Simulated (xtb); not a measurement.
Input file for xtb: GFN2-xTB on C5H6O (SMILES Cc1ccco1).

```
$ xtb mol.xyz --gfn 2 --sp --chrg 0 --uhf 0
12

C     -1.90214973     0.18429356    -0.06910777
C     -0.42788985     0.04583452    -0.01639198
C      0.40963972    -0.99978133     0.20675453
C      1.74502440    -0.48538393     0.12659927
C      1.62392669     0.83604511    -0.13950624
O      0.30629574     1.17898980    -0.23037890
H     -2.26181236     0.89080689     0.68299172
H     -2.23238888     0.54546494    -1.04618150
H     -2.36976049    -0.78168863     0.11585693
H      0.11393850    -2.01625264     0.40487318
H      2.66471146    -1.03134555     0.25127945
H      2.33046481     1.63301725    -0.28678866
```

The head of its log:

```
[...]
           -------------------------------------------------
          |                Calculation Setup                |
           -------------------------------------------------



           -------------------------------------------------
          |                 G F N 2 - x T B                 |
           -------------------------------------------------

        Reference                      10.1021/acs.jctc.8b01176
      * Hamiltonian:
        H0-scaling (s, p, d)           1.850000    2.230000    2.230000
        zeta-weighting                 0.500000
      * Dispersion:
        s8                             2.700000
        a1                             0.520000
        a2                             5.000000
        s9                             5.000000
      * Repulsion:
        kExp                           1.500000    1.000000
        rExp                           1.000000
      * Coulomb:
        alpha                          2.000000
        third order                    shell-resolved
        anisotropic                    true
        a3                             3.000000
        a5                             4.000000
        cn-shift                       1.200000
        cn-exp                         4.000000
        max-rad                        5.000000


          ...................................................
          :                      SETUP                      :
          :.................................................:
          :  # basis functions                  30          :
          :  # atomic orbitals                  30          :
          :  # shells                           18          :
          :  # electrons                        32          :
          :  max. iterations                   250          :
          :  Hamiltonian                  GFN2-xTB          :
          :  restarted?                      false          :
          :  GBSA solvation                  false          :
          :  PC potential                    false          :
          :  electronic temp.          300.0000000     K    :
          :  accuracy                    1.0000000          :
          :  -> integral cutoff          0.2500000E+02      :
          :  -> integral neglect         0.1000000E-07      :
          :  -> SCF convergence          0.1000000E-05 Eh   :
          :  -> wf. convergence          0.1000000E-03 e    :
          :  Broyden damping             0.4000000          :
          :  net charge                          0          :
          :  unpaired electrons                  0          :
          ...................................................

 iter      E             dE          RMSdq      gap      omega  full diag
   1    -18.0501744 -0.180502E+02  0.395E+00    4.86       0.0  T
   2    -18.0642817 -0.141074E-01  0.257E+00    4.78       1.0  T
```

Give the final energy of this run.

-17.8155 hartree.
